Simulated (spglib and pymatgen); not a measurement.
ErCu₄Pd in F-43m

Space group F-43m (No. 216); a = b = c = 6.9631 Å, α = β = γ = 90.00°

```tsv
atom	site	symmetry	x	y	z
Er	4a	-43m	0.0000	0.0000	0.0000
Cu	16e	.3m	0.6242	0.6242	0.6242
Pd	4c	-43m	0.2500	0.2500	0.2500
```

### Question
What layers does a cut along (211) meet, and what is the surface unit cell?

### Answer
Surface mesh 4.924 Å × 12.060 Å, angle 90.0°, area 59.38 Å². The stacking repeats (up to a lateral shift) every 1.421 Å. Layers (atoms within 0.1 Å grouped), per mesh:

```csv
layer,height (Å),atoms,gap to next (Å)
1,0.00,Cu2,0.70
2,0.70,Cu2 Pd Er,0.72
```

Coordinates from mp-1077518 of the Materials Project (computed, not measured). By spglib and pymatgen, symprec 0.01 Å.
